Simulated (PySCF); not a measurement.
Gas-phase reaction: 2 GaCl2NH2 = 2 GaHCl2 + 2 N + H2

Energies from PySCF, thermal terms from the rigid-rotor harmonic-oscillator model, ideal gas at 1 bar. † marks an energy on the PBE0/def2-TZVP geometry and frequencies; other levels use their own. CCSD(T) freezes the core. 6-31G* has spherical d functions here. Open shells (unrestricted): N (multiplicity 4); the rest are closed-shell singlets. Ga: all electrons, no relativistic terms. GaCl2NH2, GaHCl2: computed as isolated molecules; such fragments, hydroxides, amides, oligomers or adducts are transient or little studied in the gas. CCSD(T) isn't extrapolated to the basis-set limit; its ΔH°(298 K) is 970.3 kJ in def2-SVP and 1041.2 kJ in def2-TZVPP. The harmonic model lacks anharmonicity and excited electronic states, which grow with temperature; levels with a mode under 35 cm⁻¹ are left out. Soft modes under 120 cm⁻¹ make the harmonic entropy rough for GaCl2NH2.

ΔH° and ΔS° at 298 K: BLYP/def2-TZVP† 1090 kJ, 340 J/K; CCSD(T)/def2-SVP† 970 kJ, 340 J/K; HF/6-31G* 506 kJ, 364 J/K.

**Question.** With the heat capacities included, give log10 K (1 bar) at 500, 1400, 1800, 2000, 2500 K from BLYP/def2-TZVP†, CCSD(T)/def2-SVP†, HF/6-31G*.

**Answer.** 
| T (K) | BLYP/def2-TZVP† | CCSD(T)/def2-SVP† | HF/6-31G* |
|---|---|---|---|
| 500 | -96.0 | -83.5 | -33.8 |
| 1400 | -22.6 | -18.1 | 0.5 |
| 1800 | -13.5 | -10.0 | 4.8 |
| 2000 | -10.4 | -7.2 | 6.2 |
| 2500 | -4.7 | -2.2 | 8.9 |
